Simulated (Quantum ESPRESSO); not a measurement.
# Collinear magnetic orders of MnGa3P4 (GaP16x211 Mn2 nn) with Quantum ESPRESSO, part 2 of 2

A self-consistent run ends on one state, which hangs on the start. Several orders of MnGa3P4 (GaP16x211 Mn2 nn) are started in Quantum ESPRESSO and their energies compared.

Quantum ESPRESSO 7.5; PBE; plane waves with GBRV 1.5 PBE potentials, no spin-orbit coupling.

So far, absolute magnetization (μB): step 2 (run 1 (ferro ++)) 8.64.

### 3. Run 2 (antiferro +−)

pw.in reads:

```
&CONTROL
  calculation = 'scf'
  prefix = 'pwscf'
  outdir = './tmp'
  pseudo_dir = './pseudo'
  disk_io = 'nowf'
/
&SYSTEM
  ibrav = 0
  celldm(1) = 8
  nat = 16
  ntyp = 4
  ecutwfc = 40
  ecutrho = 280
  nbnd = 114
  occupations = 'smearing'
  smearing = 'fd'
  degauss = 0.00367493
  nspin = 2
  starting_magnetization(1) = 0.3
  starting_magnetization(2) = 0
  starting_magnetization(3) = -0.3
  starting_magnetization(4) = 0
/
&ELECTRONS
  conv_thr = 3.2d-08
  electron_maxstep = 150
  mixing_beta = 0.3
/
ATOMIC_SPECIES
Mn1    54.9380 mn_pbe_v1.5.uspp.F.UPF
P      30.9738 p_pbe_v1.5.uspp.F.UPF
Mn2    54.9380 mn_pbe_v1.5.uspp.F.UPF
Ga     69.7230 ga_pbe_v1.4.uspp.F.UPF
CELL_PARAMETERS alat
   2.5752242763338    0.0000000000000    0.0000000000000
   0.0000000000000    1.2876121381669    0.0000000000000
   0.0000000000000    0.0000000000000    1.2876121381669
ATOMIC_POSITIONS crystal
Mn1     0.0000000000    0.0000000000    0.0000000000
P       0.1250000000    0.2500000000    0.2500000000
Mn2     0.0000000000    0.5000000000    0.5000000000
P       0.1250000000    0.7500000000    0.7500000000
Ga      0.2500000000    0.0000000000    0.5000000000
P       0.3750000000    0.2500000000    0.7500000000
Ga      0.2500000000    0.5000000000    0.0000000000
P       0.3750000000    0.7500000000    0.2500000000
Ga      0.5000000000    0.0000000000    0.0000000000
P       0.6250000000    0.2500000000    0.2500000000
Ga      0.5000000000    0.5000000000    0.5000000000
P       0.6250000000    0.7500000000    0.7500000000
Ga      0.7500000000    0.0000000000    0.5000000000
P       0.8750000000    0.2500000000    0.7500000000
Ga      0.7500000000    0.5000000000    0.0000000000
P       0.8750000000    0.7500000000    0.2500000000
K_POINTS automatic
3 5 5 0 0 0
```

On the command line:

```
OMP_NUM_THREADS=1 mpirun -n 4 pw.x -nk 4 -in pw.in > pw.out
```

The program printed:

```text
[banner, memory and clock lines left out]
Program PWSCF v.7.5 starts

     Message from routine setup:
     using ibrav=0 with symmetry is DISCOURAGED, use correct ibrav instead

     bravais-lattice index     =            0
     lattice parameter (alat)  =       8.0000  a.u.
     unit-cell volume          =    2186.0251 (a.u.)^3
     number of atoms/cell      =           16
     number of atomic types    =            4
     number of electrons       =       184.00
     number of Kohn-Sham states=          114
     kinetic-energy cutoff     =      40.0000  Ry
     charge density cutoff     =     280.0000  Ry
     scf convergence threshold =      3.2E-08
     mixing beta               =       0.3000
     number of iterations used =            8  plain     mixing
     Exchange-correlation=  SLA  PW   PBX  PBC
                           (   1   4   3   4   0   0   0)

     celldm(1)=   8.000000  celldm(2)=   0.000000  celldm(3)=   0.000000
     celldm(4)=   0.000000  celldm(5)=   0.000000  celldm(6)=   0.000000

     crystal axes: (cart. coord. in units of alat)
               a(1) = (   2.575224   0.000000   0.000000 )
               a(2) = (   0.000000   1.287612   0.000000 )
               a(3) = (   0.000000   0.000000   1.287612 )

     reciprocal axes: (cart. coord. in units 2 pi/alat)
               b(1) = (  0.388316  0.000000  0.000000 )
               b(2) = (  0.000000  0.776631  0.000000 )
               b(3) = (  0.000000  0.000000  0.776631 )

     PseudoPot. # 1 for Mn read from file:
     mn_pbe_v1.5.uspp.F.UPF
     Pseudo is Ultrasoft + core correction, Zval = 15.0

     PseudoPot. # 2 for P  read from file:
     p_pbe_v1.5.uspp.F.UPF
     Pseudo is Ultrasoft + core correction, Zval =  5.0

     PseudoPot. # 3 for Mn read from file:
     mn_pbe_v1.5.uspp.F.UPF
     Pseudo is Ultrasoft + core correction, Zval = 15.0

     PseudoPot. # 4 for Ga read from file:
     ga_pbe_v1.4.uspp.F.UPF
     Pseudo is Ultrasoft + core correction, Zval = 19.0

     atomic species   valence    mass     pseudopotential
     Mn1              15.00    54.93800     Mn( 1.00)
     P                 5.00    30.97380     P ( 1.00)
     Mn2              15.00    54.93800     Mn( 1.00)
     Ga               19.00    69.72300     Ga( 1.00)

     Starting magnetic structure
     atomic species   magnetization
     Mn1             0.300
     P               0.000
     Mn2            -0.300
     Ga              0.000

      8 Sym. Ops. (no inversion) found

   Cartesian axes

     site n.     atom                  positions (alat units)
         1        Mn1    tau(   1) = (   0.0000000   0.0000000   0.0000000  )
         2        P      tau(   2) = (   0.3219030   0.3219030   0.3219030  )
         3        Mn2    tau(   3) = (   0.0000000   0.6438061   0.6438061  )
         4        P      tau(   4) = (   0.3219030   0.9657091   0.9657091  )
         5        Ga     tau(   5) = (   0.6438061   0.0000000   0.6438061  )
         6        P      tau(   6) = (   0.9657091   0.3219030   0.9657091  )
         7        Ga     tau(   7) = (   0.6438061   0.6438061   0.0000000  )
         8        P      tau(   8) = (   0.9657091   0.9657091   0.3219030  )
         9        Ga     tau(   9) = (   1.2876121   0.0000000   0.0000000  )
        10        P      tau(  10) = (   1.6095152   0.3219030   0.3219030  )
        11        Ga     tau(  11) = (   1.2876121   0.6438061   0.6438061  )
        12        P      tau(  12) = (   1.6095152   0.9657091   0.9657091  )
        13        Ga     tau(  13) = (   1.9314182   0.0000000   0.6438061  )
        14        P      tau(  14) = (   2.2533212   0.3219030   0.9657091  )
        15        Ga     tau(  15) = (   1.9314182   0.6438061   0.0000000  )
        16        P      tau(  16) = (   2.2533212   0.9657091   0.3219030  )

     number of k points=    12  Fermi-Dirac smearing, width (Ry)=  0.0037
                       cart. coord. in units 2pi/alat
        k(    1) = (   0.0000000   0.0000000   0.0000000), wk =   0.0133333
        k(    2) = (   0.0000000   0.0000000   0.1553263), wk =   0.0533333
        k(    3) = (   0.0000000   0.0000000   0.3106526), wk =   0.0533333
        k(    4) = (   0.0000000   0.1553263   0.1553263), wk =   0.0533333
        k(    5) = (   0.0000000   0.1553263   0.3106526), wk =   0.1066667
        [... 7 further k-points ...]

     Dense  grid:   172981 G-vectors     FFT dimensions: ( 120,  60,  60)

     Smooth grid:    74811 G-vectors     FFT dimensions: (  90,  45,  45)

     Check: negative core charge=   -0.000011
     Generating pointlists ...
     new r_m :   0.2300 (alat units)  1.8399 (a.u.) for type    1
     new r_m :   0.2300 (alat units)  1.8399 (a.u.) for type    2
     new r_m :   0.2300 (alat units)  1.8399 (a.u.) for type    3
     new r_m :   0.2300 (alat units)  1.8399 (a.u.) for type    4

     Initial potential from superposition of free atoms

     starting charge     176.9985, renormalised to     184.0000
     Starting wfcs are  130 randomized atomic wfcs

     Self-consistent Calculation

     iteration #  1     ecut=    40.00 Ry     beta= 0.30
     Davidson diagonalization with overlap
     ethr =  1.00E-02,  avg # of iterations =  4.5

     total energy              =   -3018.49869472 Ry
     estimated scf accuracy    <      61.49602236 Ry

     total magnetization       =     0.00 Bohr mag/cell
     absolute magnetization    =     2.25 Bohr mag/cell

     iteration #  2     ecut=    40.00 Ry     beta= 0.30
     Davidson diagonalization with overlap
     ethr =  1.00E-02,  avg # of iterations =  4.0

     total energy              =   -3020.87372132 Ry
     estimated scf accuracy    <     247.40012535 Ry

     total magnetization       =     0.00 Bohr mag/cell
     absolute magnetization    =     0.92 Bohr mag/cell

     [... further iterations left out ...]

     iteration # 15     ecut=    40.00 Ry     beta= 0.30
     Davidson diagonalization with overlap
     ethr =  1.95E-10,  avg # of iterations =  4.6

     negative rho (up, down):  2.005E-05 2.002E-05

     total energy              =   -3038.91560807 Ry
     estimated scf accuracy    <       0.00000013 Ry

     total magnetization       =    -0.00 Bohr mag/cell
     absolute magnetization    =     7.37 Bohr mag/cell

     iteration # 16     ecut=    40.00 Ry     beta= 0.30
     Davidson diagonalization with overlap
     ethr =  7.02E-11,  avg # of iterations =  3.5

     negative rho (up, down):  2.016E-05 2.013E-05

     Magnetic moment per site  (integrated on atomic sphere of radius R)
     atom   1 (R=0.230)  charge= 12.9192  magn=  3.0714
     atom   2 (R=0.230)  charge=  2.8627  magn= -0.0000
     atom   3 (R=0.230)  charge= 12.9192  magn= -3.0715
     atom   4 (R=0.230)  charge=  2.8627  magn= -0.0000
     atom   5 (R=0.230)  charge= 16.8851  magn= -0.0000
     atom   6 (R=0.230)  charge=  2.8667  magn= -0.0000
     atom   7 (R=0.230)  charge= 16.8851  magn= -0.0000
     atom   8 (R=0.230)  charge=  2.8667  magn= -0.0000
     atom   9 (R=0.230)  charge= 16.8899  magn=  0.0036
     atom  10 (R=0.230)  charge=  2.8667  magn= -0.0000
     atom  11 (R=0.230)  charge= 16.8899  magn= -0.0036
     atom  12 (R=0.230)  charge=  2.8667  magn= -0.0000
     atom  13 (R=0.230)  charge= 16.8851  magn= -0.0000
     atom  14 (R=0.230)  charge=  2.8627  magn= -0.0000
     atom  15 (R=0.230)  charge= 16.8851  magn= -0.0000
     atom  16 (R=0.230)  charge=  2.8627  magn= -0.0000

     End of self-consistent calculation

     [... lines left out ...]
     the Fermi energy is     7.6143 ev

!    total energy              =   -3038.91560813 Ry
     estimated scf accuracy    <          6.5E-09 Ry
     smearing contrib. (-TS)   =      -0.00398002 Ry
     internal energy E=F+TS    =   -3038.91162811 Ry

     The total energy is F=E-TS. E is the sum of the following terms:
     one-electron contribution =   -2705.17966411 Ry
     hartree contribution      =    1413.52692849 Ry
     xc contribution           =    -391.89069333 Ry
     ewald contribution        =   -1355.36819915 Ry

     total magnetization       =    -0.00 Bohr mag/cell
     absolute magnetization    =     7.37 Bohr mag/cell

     convergence has been achieved in  16 iterations
```

Elapsed: 5.2 min, on 4 MPI ranks of Intel Xeon at 2.70GHz, shared host; peak memory 1.8 GiB; 21 min of CPU time.

Spin moment in the atom's sphere by atom:

| atom | spin moment in the atom's sphere (μB) |
| --- | --- |
| Mn1 | 3.07 |
| P2 | 0.00 |
| Mn3 | -3.07 |
| P4 | 0.00 |
| Ga5 | 0.00 |
| P6 | 0.00 |
| Ga7 | 0.00 |
| P8 | 0.00 |
| Ga9 | 0.00 |
| P10 | 0.00 |
| Ga11 | 0.00 |
| P12 | 0.00 |
| Ga13 | 0.00 |
| P14 | 0.00 |
| Ga15 | 0.00 |
| P16 | 0.00 |

This step gave:

```yaml
smearing_term_ts: 0.05415 eV
magnetization: 0 μB
absolute_magnetization: 7.368 μB
final_state: antiferromagnetic
```

### 4. Ranking

An order is kept where moments of 0.15 μB or more survive with the typed signs; meshes match where a doubled cell samples the same k points as the first cell.

Orders:

| start | final state | typed order kept | energy over the lowest (meV a seeded atom) | largest site moment (μB) | net moment (μB a cell of the first run) | mesh matched | CPU time (s) |
| --- | --- | --- | --- | --- | --- | --- | --- |
| ferro ++ | ferromagnetic | yes | 0 | 3.433 | 7.999 | yes | 1198 |
| antiferro +- | antiferromagnetic | yes | 166.5 | 3.071 | 0 | yes | 1236 |

### 5. Summary of results

| Item | Value |
| --- | --- |
| lowest state found | ferromagnetic (from ferro ++) |
| largest site moment | 3.43 μB |
| next state with moments | antiferromagnetic, 166 meV a seeded atom higher |

What this shows: Only these 2 starts were compared; other wavevectors, canted and longer-period orders were not.

[Logs and program files are shortened in this print: banners, set-up blocks, solver, clock and traceback lines can be left out without a mark of their own.]

[Logs are printed without paths, hosts, clocks, repeated set-up lines and the standing remarks that a program may print on its own settings, such as how far it seeks lower states.]

[Hosts, paths, dates, database ids (printed as entryN), source tags and the programs' standing remarks are cut or masked in the printed files.]

[Where a cell is said to come from a database of computed structures, the database is the Materials Project.]
